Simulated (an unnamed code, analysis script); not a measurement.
## MnPd: energy against the total moment

Aim: the energy of MnPd as its total moment is fixed at a series of values, and its answer to a field.

Method: PBEsol, PAW set soft_1 (files made for PBE), in the unnamed code.

### Step 1. Starting point

Symmetry: P4/mmm, No. 123, tetragonal system. The conventional cell has a = 2.877 Å, b = 2.877 Å, c = 3.585 Å, α = 90.00°, β = 90.00°, γ = 90.00°. Nearest to Mn lie 8 Pd at 2.71 Å and 4 Mn at 2.88 Å. Nearest to Pd lie 8 Mn at 2.71 Å and 4 Pd at 2.88 Å. Farther neighbours are not listed.

### Step 2. The collinear state

First a free collinear run, to see which state the typed moments lead to.

Input file input.yaml:

```yaml
crystal:
  lattice:
    - [2.877, 0.0, 0.0]
    - [0.0, 2.877, 0.0]
    - [0.0, 0.0, 3.585]
  atoms:
    - { symbol: Mn, position: [0.0, 0.0, 0.0], spin: 3.5 }
    - { symbol: Pd, position: [0.5, 0.5, 0.5] }
magnetization:
  spin_polarized: true
kpoints:
  mp_grid: { grid: [12, 12, 10] }
hamiltonian:
  xc: pbesol
  pseudopotentials: { kind: paw, paw: { folder: soft_1 }, xc_functional: pbe }
scf:
  occupations: { method: fermi_dirac, width: 0.05 }
  max_iter: 120
  convergence: { dr2_threshold: 1.0e-08 }
  lower_state_search: "off"
output:
  write_density: true
  write_potential: true
  elf: true
  volumetric_format: npy
```

Launch:

```console
$ dft run input.yaml --threads 1 --pin off --max-ram 2560MiB --backend cpu --events-out ev --progress --plain --runs-dir out
```

Numbers of over 12 decimals in the logs are rounded to 6 here.

The program printed:

```text
Engine: dft, x86_64-unknown-linux-gnu
Pseudopotentials: kind: paw
Pseudopotential: Mn, paw, valence charge 15, recommended cutoff 420 eV (normal), soft_1/Mn.paw
Pseudopotential: Pd, paw, valence charge 18, recommended cutoff 420 eV (normal), soft_1/Pd.paw
Functional definition: PBEsol
  exchange = pbesol_x
  correlation = pbesol_c
Crystal: 2 atoms, lattice volume = 29.674 Å³
Basis set: ecut = 420 eV, 575 PW (Γ)
Bands: 23, of which v1, the nominal top of the filled ones, is band 17 counted from 1 (16 counted from 0)
Symmetry: 16 space group operations
Space group: P4/mmm (ITA 123), of the structure as read, at distance tolerance 3.1e-5 Å
Magnetic group: BNS 123.339 (UNI 999), of the structure as read, at distance tolerance 3.1e-5 Å
k-points: 168 of 1440
Non-local potential: Mn, projectors of the file, l = 0: 3, l = 1: 2, l = 2: 3, l = 3: 1
Non-local potential: Pd, projectors of the file, l = 0: 2, l = 1: 2, l = 2: 2, l = 3: 1
PAW form: soft (Blöchl's): semilocal exchange-correlation on the pseudo side does not see the compensation charge
PAW frozen core: Mn, regenerated for the run's functional, and the local potential with it (the file was generated under x = pbe(κ = 0.804, μ = 0.219515), c = pbe(β = 0.066725))
PAW frozen core: Pd, regenerated for the run's functional, and the local potential with it (the file was generated under x = pbe(κ = 0.804, μ = 0.219515), c = pbe(β = 0.066725))
PAW one-centre angular grid: Mn, 590 points (default); XC on 64 Gauss nodes
PAW one-centre angular grid: Pd, 590 points (default); XC on 64 Gauss nodes
Initial density: superposition of atomic densities (chi_scale 0.1, normalization cell)
Starting moments: Σ|m| = 3.5 μB on 1 of 2 sites
Initial wavefunctions: pseudopotential atomic-orbital guess
Functional: x = pbesol(κ = 0.804, μ = 0.123457), c = pbesol(β = 0.046)
SCF iter   1: F=—  HF=-10782.845762 eV  |F-HF|=—  |Δ(HF+E_count)|=         —  Δρ=3.54e-1 (↑2.02e-1 ↓3.54e-1)  dr2=1.25e2  dr2_m=3.44e0  M=1.557 μB ∫|m|=1.692 μB  β_m=0.30  ethr=3.10e-3  ⟨swp⟩=5.1  Hψ=29454  notcnv=0
preconditioner: auto → none  [metal: Δε(μ)=0.003 eV  Ē_g=8.390 eV  σ=0.050 eV  W_gap=0.02  n_scr=6 (ndim 8)  ℏωp=28.1 eV  f_vac=0.000  D(μ)=3.27/eV (n_scr^D=40)  sad-step TF]
SCF iter   2: F=—  HF=-10778.475418 eV  |F-HF|=—  |Δ(HF+E_count)|=    4.37e0  Δρ=1.93e-1 (↑1.93e-1 ↓1.09e-1)  dr2=2.35e1  dr2_m=5.48e-1  M=3.094 μB ∫|m|=3.123 μB  β_m=0.30  ethr=3.10e-3  ⟨swp⟩=3.2  Hψ=19814  notcnv=0  defer=130
SCF iter   3: F=—  HF=-10775.558396 eV  |F-HF|=—  |Δ(HF+E_count)|=    2.92e0  Δρ=6.50e-2 (↑4.72e-2 ↓6.50e-2)  dr2=1.23e0  dr2_m=5.52e-1  M=4.215 μB ∫|m|=4.236 μB  β_m=0.30  ethr=3.10e-3  ⟨swp⟩=3.0  Hψ=18311  notcnv=0  defer=376
SCF iter   4: F=—  HF=-10775.492201 eV  |F-HF|=—  |Δ(HF+E_count)|=   6.62e-2  Δρ=4.51e-2 (↑3.24e-2 ↓4.51e-2)  dr2=2.64e-1  dr2_m=3.43e-1  M=4.256 μB ∫|m|=4.287 μB  β_m=0.30  ethr=3.10e-3  ⟨swp⟩=2.1  Hψ=11933  notcnv=0  defer=352
SCF iter   5: F=—  HF=-10775.516686 eV  |F-HF|=—  |Δ(HF+E_count)|=   2.45e-2  Δρ=2.87e-2 (↑2.87e-2 ↓2.85e-2)  dr2=1.03e-2  dr2_m=2.18e-1  M=4.277 μB ∫|m|=4.317 μB  β_m=0.30  ethr=8.00e-4  ⟨swp⟩=2.8  Hψ=13917  notcnv=0  defer=351
Mixer restart at iter 5: flushing history
spin-set hold released at iteration 5 (the charge has settled, or the pull on large starting moments outlasts its swing): the magnetisation degrees of freedom join the quasi-Newton model from the next iteration; the mixer history was flushed
SCF iter   6: F=—  HF=-10775.541326 eV  |F-HF|=—  |Δ(HF+E_count)|=   2.46e-2  Δρ=2.34e-2 (↑2.07e-2 ↓2.34e-2)  dr2=1.61e-2  dr2_m=1.29e-1  M=4.302 μB ∫|m|=4.348 μB  β_m=0.65  ethr=3.12e-5  ⟨swp⟩=2.2  Hψ=12523  notcnv=0  defer=340
SCF iter   7: F=—  HF=-10775.862629 eV  |F-HF|=—  |Δ(HF+E_count)|=   3.21e-1  Δρ=4.95e-2 (↑3.50e-2 ↓4.95e-2)  dr2=2.76e0  dr2_m=2.65e-2  M=4.273 μB ∫|m|=4.345 μB  β_m=0.30  ethr=3.12e-5  ⟨swp⟩=3.1  Hψ=17961  notcnv=0  defer=341  recentre
SCF iter   8: F=—  HF=-10775.571003 eV  |F-HF|=—  |Δ(HF+E_count)|=   2.92e-1  Δρ=6.69e-3 (↑4.93e-3 ↓6.69e-3)  dr2=1.52e-3  dr2_m=9.11e-3  M=4.334 μB ∫|m|=4.399 μB  β_m=0.34  ethr=3.12e-5  ⟨swp⟩=3.0  Hψ=18620  notcnv=0  defer=314
SCF iter   9: F=—  HF=-10775.573259 eV  |F-HF|=—  |Δ(HF+E_count)|=   2.26e-3  Δρ=9.22e-4 (↑6.34e-4 ↓9.22e-4)  dr2=1.15e-4  dr2_m=1.26e-4  M=4.344 μB ∫|m|=4.418 μB  β_m=0.65  ethr=4.60e-6  ⟨swp⟩=2.0  Hψ=10576  notcnv=0  defer=313
SCF iter  10: F=—  HF=-10775.573352 eV  |F-HF|=—  |Δ(HF+E_count)|=   9.33e-5  Δρ=3.03e-4 (↑3.03e-4 ↓2.54e-4)  dr2=2.75e-5  dr2_m=1.04e-5  M=4.343 μB ∫|m|=4.419 μB  β_m=0.70  ethr=3.47e-7  ⟨swp⟩=2.2  Hψ=9910  notcnv=0  defer=313
SCF iter  11: F=—  HF=-10775.573363 eV  |F-HF|=—  |Δ(HF+E_count)|=   1.11e-5  Δρ=6.31e-5 (↑5.39e-5 ↓6.31e-5)  dr2=4.23e-6  dr2_m=1.64e-7  M=4.343 μB ∫|m|=4.419 μB  β_m=0.77  ethr=8.35e-8  ⟨swp⟩=2.1  Hψ=12389  notcnv=0  defer=313
SCF iter  12: F=—  HF=-10775.573364 eV  |F-HF|=—  |Δ(HF+E_count)|=   1.96e-7  Δρ=2.85e-5 (↑9.95e-6 ↓2.85e-5)  dr2=4.87e-7  dr2_m=3.32e-8  M=4.343 μB ∫|m|=4.419 μB  β_m=0.81  ethr=1.28e-8  ⟨swp⟩=1.1  Hψ=7432  notcnv=0  defer=313
SCF iter  13: F=—  HF=-10775.573364 eV  |F-HF|=—  |Δ(HF+E_count)|=   3.68e-8  Δρ=6.90e-6 (↑2.22e-6 ↓6.90e-6)  dr2=1.79e-8  dr2_m=4.92e-9  M=4.343 μB ∫|m|=4.419 μB  β_m=0.86  ethr=1.47e-9  ⟨swp⟩=1.2  Hψ=7714  notcnv=0  defer=313
SCF iter  14: F=-10775.573364 eV  HF=-10775.573364 eV  |F-HF|=1.98e-10  |Δ(HF+E_count)|=  7.20e-10  Δρ=1.34e-6 (↑1.34e-6 ↓7.84e-7)  dr2=3.85e-10  dr2_m=2.54e-10  M=4.343 μB ∫|m|=4.419 μB  ethr=3.03e-11  ⟨swp⟩=5.2  Hψ=19660  notcnv=0
SCF 1 converged in 14 iterations: F = -10775.573364 eV  dr2 = 3.85e-10
  greatest PAW one-centre occupation: 1.000 electrons in one spin orbital (limit 2), on the Mn atom at site 0 (counted from 0), in its partial waves of l = 0
SCF converged after 14 iterations
Magnetization: 4.3427 μB (18.6713 up, 14.3287 down)
Absolute magnetization: 4.4194 μB (∫|ρ↑−ρ↓|, with the PAW one-centre terms)
Spin contamination: 0.0881 ħ² per cell (⟨S²⟩ above its minimum at these occupations)
Per-site moments (μB) at R_I (Å): [(3.863686, 1.118447), (0.359926, 1.118447)]
Free energy (F): -10775.573364 eV
Harris-Foulkes:  -10775.573364 eV  (|F-HF|=1.98e-10)
Internal energy: -10775.566226 eV  (E = F + TS)
E sigma→0 (E₀):  -10775.569795 eV
Entropy (-TS):   -0.007137 eV (-3.569 meV/atom)
Fermi energy:    17.162427 eV
--- Per-component energies (eV) ---
  E_band       = -399.458055
  E_kinetic    = 762.189414
  E_local      = -4005.005923  (includes V_loc(G=0)·N_el)
  E_nonlocal   = 835.086180
  E_hartree    = 1548.652139
  E_xc         = -244.859903
  E_vxc        = -312.277506  (∫ρ·V_xc dr)
  E_paw        = -5044.212299  (= ΣΔE_a)
  E_vpaw       = -776.753867  (= ΣTr[D̂ρ^β])
  E_aug_tail   = 0.000316  (compensation charges beyond the density's cutoff)
  E_ewald      = -4627.888324
  E_core_change = 0.472176  (= ΣΔE_core)
  E_smearing   = -0.007137  (= −TS)
  E_closure    = 0.000000  (closes the sum)
  Σ components = -10775.573364   (vs F -10775.573364, Δ=0.00e0)
--- Band table (eV; the first three rows and the last of 336) ---
  k-point 0 ↑: bands = [... 13 lower, 14.6440, 14.8731, 15.6674, 16.2930, 16.5732, 16.5732, 20.8295, 27.3349, ... 2 higher]
  k-point 1 ↑: bands = [... 13 lower, 14.5736, 14.9051, 15.6283, 16.2554, 16.4622, 16.4622, 20.1506, 27.5972, ... 2 higher]
  k-point 2 ↑: bands = [... 13 lower, 14.3755, 14.9987, 15.5170, 16.1475, 16.1661, 16.1661, 18.7088, 28.3428, ... 2 higher]
  k-point 167 ↓: bands = [... 13 lower, 16.6055, 16.6055, 16.6554, 19.3218, 20.0902, 25.2639, 25.2639, 25.2894, ... 2 higher]
```

The job ended after 44 s (1 thread of Intel Xeon at 2.50GHz (Skylake/Cascade Lake), shared host; peak memory 0.42 GiB).

Spin moment in the atom's sphere by atom:

| atom | spin moment in the atom's sphere (μB) |
| --- | --- |
| Mn1 | 3.86 |
| Pd2 | 0.36 |

Tables count atoms from 1; parts of the log count from 0.

The run ends ferromagnetic, with a net moment of 4.34 μB a cell. With one Mn atom carrying the moment, parallel order of its images is forced by the cell, not found.

Spin density in the ac plane at fractional y = 0.000, with atoms of Mn within 0.2 Å of it.

Ten even steps from '0' (0.0 e/Å³) to '9' (8.6 e/Å³):
```
753100000000135
321000000000012
110000000000001
000000000000000
000000000000000
000000000000000
000000000000000
000000000000000
000000000000000
000000000000000
000000000000000
000000000000000
000000000000000
000000000000000
110000000000001
321000000000012
753100000000135
973100000000137
```
Columns run along a (2.9 Å), rows up along c (3.6 Å). Atoms in or near the plane, at fractional coordinates: Mn at (0.00, 0.00).

Valence density in the ac plane at fractional y = 0.000, with atoms of Mn within 0.2 Å of it. It is the smooth field of the valence electrons, not physical close to the nuclei.

Values in e/Å³, 17 rows by 15 columns, each cell a mean:
```
23 19 10  3  1  0  0  0  0  0  0  1  3 10 19
11  9  5  2  1  0  0  0  0  0  0  1  2  5  9
 3  3  2  1  0  0  0  0  0  0  0  0  1  2  3
 1  1  1  0  0  0  0  0  0  0  0  0  0  1  1
 0  0  0  0  0  0  0  0  0  0  0  0  0  0  0
 0  0  0  0  0  0  0  0  0  0  0  0  0  0  0
 0  0  0  0  0  0  0  0  0  0  0  0  0  0  0
 0  0  0  0  0  0  0  0  0  0  0  0  0  0  0
 0  0  0  0  0  0  0  0  0  0  0  0  0  0  0
 0  0  0  0  0  0  0  0  0  0  0  0  0  0  0
 0  0  0  0  0  0  0  0  0  0  0  0  0  0  0
 0  0  0  0  0  0  0  0  0  0  0  0  0  0  0
 1  1  1  0  0  0  0  0  0  0  0  0  0  1  1
 3  3  2  1  0  0  0  0  0  0  0  0  1  2  3
10  8  5  2  1  0  0  0  0  0  0  1  2  5  8
23 18  9  3  1  0  0  0  0  0  0  1  3  9 18
30 24 12  4  1  0  0  0  0  0  0  1  4 12 24
```
Columns run along a (2.9 Å), rows up along c (3.6 Å). Atoms in or near the plane, at fractional coordinates: Mn at (0.00, 0.00).

ELF in the ac plane at fractional y = 0.000, with atoms of Mn within 0.2 Å of it. It is the smooth field of the valence electrons, not physical close to the nuclei.

Ten even steps from '_' (0.13) to '@' (0.81):
```
@@%%##==::____....____::==##%%
####++--..____....____..--++##
++==--..____..::::..____..--==
::....____..::::::::..____....
________..::::::::::::..______
______....::::::::::::....____
____......::........::......__
..............................
..............................
..............................
____......::........::......__
______....::::::::::::....____
________..::::::::::::..______
::....____..::::::::..____....
++==--..____..::::..____..--==
####++--..____....____..--++##
@@%%##==::____....____::==##%%
@@@@##++::____________::++##@@
```
Columns run along a (2.9 Å), rows up along c (3.6 Å). Atoms in or near the plane, at fractional coordinates: Mn at (0.00, 0.00).

### Step 3. The same state on a denser mesh

Levels at the Fermi energy are partly filled, so moments and energy differences can hang on the k-mesh, and the state is solved again on a denser one.

input.yaml, the sections that differ from step 2:

```yaml
crystal:
  lattice:
    - [2.877, 0.0, 0.0]
    - [0.0, 2.877, 0.0]
    - [0.0, 0.0, 3.585]
  atoms:
    - { symbol: Mn, position: [0.0, 0.0, 0.0], spin: 3.86 }
    - { symbol: Pd, position: [0.5, 0.5, 0.5] }
kpoints:
  mp_grid: { grid: [13, 13, 11] }
basis:
  ecutwfc: 420.0
checkpoint:
  read: start
  write: ck
  compress: false
  write_wavefunctions: false
  write_every: 100000
# magnetization, hamiltonian, scf: as in step 2
# output: removed
```

Launch:

```console
$ dft run input.yaml --threads 2 --pin off --max-ram 5120MiB --backend cpu --events-out ev --progress --plain --runs-dir out
```

The program printed:

```text
[...]
SCF converged after 7 iterations
Magnetization: 4.3437 μB (18.6718 up, 14.3282 down)
Absolute magnetization: 4.4232 μB (∫|ρ↑−ρ↓|, with the PAW one-centre terms)
[...]
Per-site moments (μB) at R_I (Å): [(3.871360, 1.118447), (0.353792, 1.118447)]
Free energy (F): -10775.571534 eV
[...]
Internal energy: -10775.564134 eV  (E = F + TS)
E sigma→0 (E₀):  -10775.567834 eV
Entropy (-TS):   -0.007400 eV (-3.700 meV/atom)
Fermi energy:    17.143751 eV
[...]
```

Elapsed: 17 s, on 2 threads; peak memory 0.42 GiB; 17 s of CPU time.

Spin moment in the atom's sphere by atom:

| atom | spin moment in the atom's sphere (μB) |
| --- | --- |
| Mn1 | 3.87 |
| Pd2 | 0.35 |

The run ends ferromagnetic, with a net moment of 4.34 μB a cell, against 4.34 μB on the first mesh.

### Step 4. Without spin

The state without spin is the zero of E(M).

input.yaml, the sections that differ from step 3:

```yaml
crystal:
  lattice:
    - [2.877, 0.0, 0.0]
    - [0.0, 2.877, 0.0]
    - [0.0, 0.0, 3.585]
  atoms:
    - { symbol: Mn, position: [0.0, 0.0, 0.0] }
    - { symbol: Pd, position: [0.5, 0.5, 0.5] }
scf:
  occupations: { method: fermi_dirac, width: 0.05 }
  max_iter: 120
  convergence: { dr2_threshold: 1.0e-08 }
# kpoints, hamiltonian, basis: as in step 3
# magnetization: removed
# checkpoint: removed
```

Launch:

```console
$ dft run input.yaml --threads 1 --pin off --max-ram 2560MiB --backend cpu --events-out ev --progress --plain --runs-dir out
```

The program printed:

```text
[...]
Crystal: 2 atoms, lattice volume = 29.674 Å³
Basis set: ecut = 420 eV, 575 PW (Γ)
Bands: 21, of which v1, the nominal top of the filled ones, is band 17 counted from 1 (16 counted from 0)
Symmetry: 16 space group operations
[...]
k-points: 168 of 1859
[...]
SCF iter   1: F=—  HF=-10802.553141 eV  |F-HF|=—  |Δ(HF+E_count)|=         —  Δρ=8.75e-1  dr2=3.27e2  ethr=3.10e-3  ⟨swp⟩=4.4  Hψ=13249  notcnv=0
[...]
SCF iter  11: F=-10774.329574 eV  HF=-10774.329574 eV  |F-HF|=2.55e-11  |Δ(HF+E_count)|=  7.06e-10  Δρ=8.50e-7  dr2=7.84e-11  ethr=1.13e-11  ⟨swp⟩=1.0  Hψ=7813  notcnv=0
SCF 1 converged in 11 iterations: F = -10774.329574 eV  dr2 = 7.84e-11
[...]
SCF converged after 11 iterations
Free energy (F): -10774.329574 eV
[...]
Internal energy: -10774.279695 eV  (E = F + TS)
E sigma→0 (E₀):  -10774.304635 eV
Entropy (-TS):   -0.049879 eV (-24.939 meV/atom)
Fermi energy:    16.697233 eV
[...]
```

Elapsed: 31 s, on 1 thread; peak memory 0.37 GiB.

The free collinear run lies 1242 meV below it.

### Step 5. Without spin, levels printed

Changes to input.yaml since step 4:

```diff
@@ -19 +19,3 @@
   ecutwfc: 420.0
+output:
+  eigenvalues: true
```

The program printed:

```text
[...]
Crystal: 2 atoms, lattice volume = 29.674 Å³
Basis set: ecut = 420 eV, 575 PW (Γ)
Bands: 21, of which v1, the nominal top of the filled ones, is band 17 counted from 1 (16 counted from 0)
Symmetry: 16 space group operations
[...]
k-points: 168 of 1859
[...]
Fermi energy:    16.697233 eV
[...]
--- Band table (eV; the first three rows and the last of 168) ---
  k-point 0: bands = [... 13 lower, 14.9541, 15.7722, 16.6365, 17.3647, 17.4977, 17.4977, 21.0540, 27.6037]
  k-point 1: bands = [... 13 lower, 14.9696, 15.7218, 16.6002, 17.3443, 17.4148, 17.4148, 20.5029, 27.8237]
  k-point 2: bands = [... 13 lower, 15.0123, 15.5825, 16.4856, 17.1965, 17.1965, 17.2885, 19.2833, 28.4529]
  k-point 167: bands = [... 13 lower, 15.0396, 15.1892, 16.0707, 16.9284, 17.6244, 23.1842, 23.9399, 24.2592]
[key lines of the parts left out:]
SCF converged after 11 iterations
Free energy (F): -10774.329574 eV
```

Elapsed: 18 s, on 1 thread; peak memory 0.38 GiB.

### Step 6. Total moment fixed at 0.556 μB

Two Fermi levels, one a spin, hold the total moment exactly, which reaches states that a free run would leave.

input.yaml, the sections that differ from step 5:

```yaml
crystal:
  lattice:
    - [2.877, 0.0, 0.0]
    - [0.0, 2.877, 0.0]
    - [0.0, 0.0, 3.585]
  atoms:
    - { symbol: Mn, position: [0.0, 0.0, 0.0], spin: 0.556 }
    - { symbol: Pd, position: [0.5, 0.5, 0.5] }
magnetization:
  spin_polarized: true
  initial_magnetization: 0.556
  spin_locking: { lock_magnetization: hard }
scf:
  occupations: { method: fermi_dirac, width: 0.05 }
  max_iter: 120
  convergence: { dr2_threshold: 1.0e-08 }
  lower_state_search: "off"
# kpoints, hamiltonian, basis: as in step 5
# output: removed
```

The program printed:

```text
[...]
Crystal: 2 atoms, lattice volume = 29.674 Å³
Basis set: ecut = 420 eV, 575 PW (Γ)
Bands: 21, of which v1, the nominal top of the filled ones, is band 17 counted from 1 (16 counted from 0)
Symmetry: 16 space group operations
[...]
k-points: 168 of 1859
[...]
Starting moments: Σ|m| = 0.556 μB on 1 of 2 sites
[...]
SCF iter   1: F=—  HF=-10784.548072 eV  |F-HF|=—  |Δ(HF+E_count)|=         —  Δρ=3.31e-1 (↑3.00e-1 ↓3.31e-1)  dr2=1.75e2  dr2_m=7.21e-2  M=0.556 μB ∫|m|=0.556 μB  β_m=0.30  ethr=3.10e-3  ⟨swp⟩=4.7  Hψ=26335  notcnv=0
[...]
SCF iter  19: F=-10774.406829 eV  HF=-10774.406829 eV  |F-HF|=6.13e-10  |Δ(HF+E_count)|=   1.22e-9  Δρ=1.22e-6 (↑1.22e-6 ↓7.55e-7)  dr2=8.99e-10  dr2_m=1.42e-10  M=0.556 μB ∫|m|=0.839 μB  ethr=3.03e-11  ⟨swp⟩=1.0  Hψ=15489  notcnv=0
SCF 1 converged in 19 iterations: F = -10774.406829 eV  dr2 = 8.99e-10
[...]
SCF converged after 19 iterations
Stability checked in part: among states of this total moment the steps that led to this state did not find it unstable. No probe was made; neither looks for a lower state of another moment (fixed_total_moment; see scf.lower_state_search)
Magnetization: 0.5560 μB (16.7780 up, 16.2220 down)
Absolute magnetization: 0.8485 μB (∫|ρ↑−ρ↓|, with the PAW one-centre terms)
[...]
Per-site moments (μB) at R_I (Å): [(0.664215, 1.118447), (-0.090262, 1.118447)]
Free energy (F): -10774.406829 eV
[...]
Internal energy: -10774.369178 eV  (E = F + TS)
E sigma→0 (E₀):  -10774.388003 eV
Entropy (-TS):   -0.037651 eV (-18.826 meV/atom)
Fermi energy:    16.730204 (↑ 16.527021, ↓ 16.933387) eV
[...]
```

The job ended after 59 s (1 thread; peak memory 0.4 GiB).

The energy is -77.3 meV from the state without spin, and the largest site carries 0.664 μB.

### Step 7. Total moment fixed at 1.111 μB

input.yaml, the sections that differ from step 6:

```yaml
crystal:
  lattice:
    - [2.877, 0.0, 0.0]
    - [0.0, 2.877, 0.0]
    - [0.0, 0.0, 3.585]
  atoms:
    - { symbol: Mn, position: [0.0, 0.0, 0.0], spin: 1.111 }
    - { symbol: Pd, position: [0.5, 0.5, 0.5] }
magnetization:
  spin_polarized: true
  initial_magnetization: 1.111
  spin_locking: { lock_magnetization: hard }
# kpoints, hamiltonian, scf, basis: as in step 6
```

The program printed:

```text
[...]
Crystal: 2 atoms, lattice volume = 29.674 Å³
Basis set: ecut = 420 eV, 575 PW (Γ)
Bands: 22, of which v1, the nominal top of the filled ones, is band 17 counted from 1 (16 counted from 0)
Symmetry: 16 space group operations
[...]
k-points: 168 of 1859
[...]
Starting moments: Σ|m| = 1.111 μB on 1 of 2 sites
[...]
Magnetization: 1.1110 μB (17.0555 up, 15.9445 down)
Absolute magnetization: 1.3974 μB (∫|ρ↑−ρ↓|, with the PAW one-centre terms)
[...]
Per-site moments (μB) at R_I (Å): [(1.220473, 1.118447), (-0.085120, 1.118447)]
Free energy (F): -10774.541583 eV
[...]
Internal energy: -10774.510705 eV  (E = F + TS)
E sigma→0 (E₀):  -10774.526144 eV
Entropy (-TS):   -0.030878 eV (-15.439 meV/atom)
Fermi energy:    16.732022 (↑ 16.463339, ↓ 17.000704) eV
[...]
[key lines of the parts left out:]
SCF converged after 15 iterations
```

Wall time 38 s (1 thread); peak memory 0.41 GiB.

The energy is -212 meV from the state without spin, and the largest site carries 1.22 μB.

(Continued in part 2 of 2.)

[Logs and program files are shortened in this print: banners, set-up blocks, solver, clock and traceback lines can be left out without a mark of their own.]

[Logs are printed without paths, hosts, clocks, repeated set-up lines and the standing remarks that a program may print on its own settings, such as how far it seeks lower states.]

[Hosts, paths, dates, database ids (printed as entryN), source tags and the programs' standing remarks are cut or masked in the printed files.]
